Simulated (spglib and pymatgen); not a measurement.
CsCr5Te8 structure problem

Here is the system:

```yaml
crystal:
  lattice:
    - [10.33527, -2.01276, 0.00000]
    - [10.33527, 2.01276, 0.00000]
    - [-2.45167, 0.00000, 9.50336]
  atoms:
    - { symbol: Cs, position: [0.50000, 0.50000, 0.50000] }
    - { symbol: Cr, position: [0.33989, 0.33989, 0.01499] }
    - { symbol: Cr, position: [0.66011, 0.66011, 0.98501] }
    - { symbol: Cr, position: [0.29582, 0.29582, 0.66888] }
    - { symbol: Cr, position: [0.70418, 0.70418, 0.33112] }
    - { symbol: Cr, position: [0.00000, 0.00000, 0.00000] }
    - { symbol: Te, position: [0.23919, 0.23919, 0.15764] }
    - { symbol: Te, position: [0.76081, 0.76081, 0.84236] }
    - { symbol: Te, position: [0.57415, 0.57415, 0.15484] }
    - { symbol: Te, position: [0.42585, 0.42585, 0.84516] }
    - { symbol: Te, position: [0.08891, 0.08891, 0.83334] }
    - { symbol: Te, position: [0.91109, 0.91109, 0.16666] }
    - { symbol: Te, position: [0.17206, 0.17206, 0.49081] }
    - { symbol: Te, position: [0.82794, 0.82794, 0.50919] }
```

Problem. Find the space group, the conventional cell and the occupied Wyckoff positions.

Solution. Monoclinic, point group 2/m, Pearson symbol mS28; the primitive cell holds 14 atoms. Sites, in one of the equivalent choices of origin:

Space group C2/m (No. 12); a = 20.6705 Å, b = 4.0255 Å, c = 9.8145 Å, α = 90.00°, β = 104.47°, γ = 90.00°

```tsv
atom	site	symmetry	x	y	z
Cs	2d	2/m	0.0000	0.5000	0.5000
Cr	4i	m	0.3399	0.0000	0.0150
Cr	4i	m	0.2958	0.0000	0.6689
Cr	2a	2/m	0.0000	0.0000	0.0000
Te	4i	m	0.2392	0.0000	0.1576
Te	4i	m	0.0742	0.5000	0.1548
Te	4i	m	0.0889	0.0000	0.8333
Te	4i	m	0.1721	0.0000	0.4908
```

Coordinates from mp-866025 of the Materials Project (computed, not measured). Analysis: spglib and pymatgen, 0.01 Å.
